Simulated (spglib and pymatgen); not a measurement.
# Ba₃SmB₂₄: a form to analyse

Given:

```
CELL_PARAMETERS angstrom
      4.23003     0.00000     0.00000
      0.00000     4.23003     0.00000
      0.00000     0.00000    16.94550
ATOMIC_POSITIONS crystal
  Ba 0.00000 0.00000 0.24880
  Ba 0.00000 0.00000 0.75120
  Ba 0.00000 0.00000 0.50000
  Sm 0.00000 0.00000 0.00000
  B  0.20270 0.50000 0.12100
  B  0.79730 0.50000 0.87900
  B  0.50000 0.20270 0.12100
  B  0.50000 0.79730 0.87900
  B  0.79730 0.50000 0.12100
  B  0.20270 0.50000 0.87900
  B  0.50000 0.79730 0.12100
  B  0.50000 0.20270 0.87900
  B  0.20470 0.50000 0.37390
  B  0.79530 0.50000 0.62610
  B  0.50000 0.20470 0.37390
  B  0.50000 0.79530 0.62610
  B  0.79530 0.50000 0.37390
  B  0.20470 0.50000 0.62610
  B  0.50000 0.79530 0.37390
  B  0.50000 0.20470 0.62610
  B  0.50000 0.50000 0.19590
  B  0.50000 0.50000 0.80410
  B  0.50000 0.50000 0.44800
  B  0.50000 0.50000 0.55200
  B  0.50000 0.50000 0.70030
  B  0.50000 0.50000 0.29970
  B  0.50000 0.50000 0.95140
  B  0.50000 0.50000 0.04860
```

Problem. Find the space group, the conventional cell and the occupied Wyckoff positions.

Solution. Tetragonal, point group 4/mmm, Pearson symbol tP28; the primitive cell holds 28 atoms. Sites, in one of the equivalent choices of origin:

Space group P4/mmm (No. 123); a = 4.2300 Å, b = 4.2300 Å, c = 16.9455 Å, α = 90.00°, β = 90.00°, γ = 90.00°

```json
[
 {"atom": "Ba", "site": "2g", "symmetry": "4mm", "x": "0.0000", "y": "0.0000", "z": "0.2488"},
 {"atom": "Ba", "site": "1b", "symmetry": "4/mmm", "x": "0.0000", "y": "0.0000", "z": "0.5000"},
 {"atom": "Sm", "site": "1a", "symmetry": "4/mmm", "x": "0.0000", "y": "0.0000", "z": "0.0000"},
 {"atom": "B", "site": "8t", "symmetry": ".m.", "x": "0.2027", "y": "0.5000", "z": "0.1210"},
 {"atom": "B", "site": "8t", "symmetry": ".m.", "x": "0.2047", "y": "0.5000", "z": "0.3739"},
 {"atom": "B", "site": "2h", "symmetry": "4mm", "x": "0.5000", "y": "0.5000", "z": "0.1959"},
 {"atom": "B", "site": "2h", "symmetry": "4mm", "x": "0.5000", "y": "0.5000", "z": "0.4480"},
 {"atom": "B", "site": "2h", "symmetry": "4mm", "x": "0.5000", "y": "0.5000", "z": "0.2997"},
 {"atom": "B", "site": "2h", "symmetry": "4mm", "x": "0.5000", "y": "0.5000", "z": "0.0486"}
]
```

The structure is the DFT-relaxed one (GGA, GGA+U or r2SCAN) of Materials Project entry mp-1228060. Worked out with spglib and pymatgen to 0.01 Å.
